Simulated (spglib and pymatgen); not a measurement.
Here is the system:

```xyz
36
Lattice="18.9428 0.0000 0.0000 0.0000 3.8278 0.0000 0.0000 0.0000 6.7875" Properties=species:S:1:pos:R:3 pbc="T T T"
Y     16.1999     0.9570     4.2177
Y      2.7429     2.8709     2.5697
Y     12.2143     2.8709     0.8240
Y      6.7285     0.9570     5.9635
Ni     2.1254     2.8709     5.8074
Ni    16.8174     0.9570     0.9801
Ni     7.3460     0.9570     2.4136
Ni    11.5968     2.8709     4.3738
Ni    18.6909     0.9570     6.0008
Ni     0.2519     2.8709     0.7867
Ni     9.7234     2.8709     2.6071
Ni     9.2195     0.9570     4.1804
Ni     0.0871     0.9570     2.4767
Ni    18.8557     2.8709     4.3107
Ni     9.3843     2.8709     5.8705
Ni     9.5586     0.9570     0.9170
Ni     3.7867     0.9570     4.6752
Ni    15.1562     2.8709     2.1123
Ni     5.6847     2.8709     1.2815
Ni    13.2581     0.9570     5.5060
Ni     3.9363     0.9570     0.4975
Ni    15.0065     2.8709     6.2899
Ni     5.5351     2.8709     3.8913
Ni    13.4077     0.9570     2.8962
Ge    11.1081     0.9570     2.7849
Ge     7.8348     2.8709     4.0026
Ge    17.3062     2.8709     6.1786
Ge     1.6367     0.9570     0.6088
Ge     4.9933     0.9570     2.5928
Ge    13.9495     2.8709     4.1947
Ge     4.4781     2.8709     5.9865
Ge    14.4647     0.9570     0.8009
Ge     1.4169     0.9570     4.4044
Ge    17.5259     2.8709     2.3831
Ge     8.0545     2.8709     1.0107
Ge    10.8883     0.9570     5.7768
```

Problem. Find the space group, the conventional cell and the occupied Wyckoff positions.

Solution. Orthorhombic, point group mmm, Pearson symbol oP36; the primitive cell holds 36 atoms. Sites, in one of the equivalent choices of origin:

Space group Pnma (No. 62); a = 18.943 Å, b = 3.828 Å, c = 6.787 Å, α = β = γ = 90.00°

```json
[
 {"atom": "Y", "site": "4c", "symmetry": ".m.", "x": "0.1448", "y": "0.7500", "z": "0.3786"},
 {"atom": "Ni", "site": "4c", "symmetry": ".m.", "x": "0.3878", "y": "0.2500", "z": "0.3556"},
 {"atom": "Ni", "site": "4c", "symmetry": ".m.", "x": "0.0133", "y": "0.7500", "z": "0.1159"},
 {"atom": "Ni", "site": "4c", "symmetry": ".m.", "x": "0.0046", "y": "0.2500", "z": "0.3649"},
 {"atom": "Ni", "site": "4c", "symmetry": ".m.", "x": "0.1999", "y": "0.2500", "z": "0.6888"},
 {"atom": "Ni", "site": "4c", "symmetry": ".m.", "x": "0.2078", "y": "0.2500", "z": "0.0733"},
 {"atom": "Ge", "site": "4c", "symmetry": ".m.", "x": "0.0864", "y": "0.2500", "z": "0.0897"},
 {"atom": "Ge", "site": "4c", "symmetry": ".m.", "x": "0.2636", "y": "0.2500", "z": "0.3820"},
 {"atom": "Ge", "site": "4c", "symmetry": ".m.", "x": "0.0748", "y": "0.2500", "z": "0.6489"}
]
```

Structure: Materials Project mp-21806, relaxed with DFT. Analysis: spglib and pymatgen, 0.01 Å.
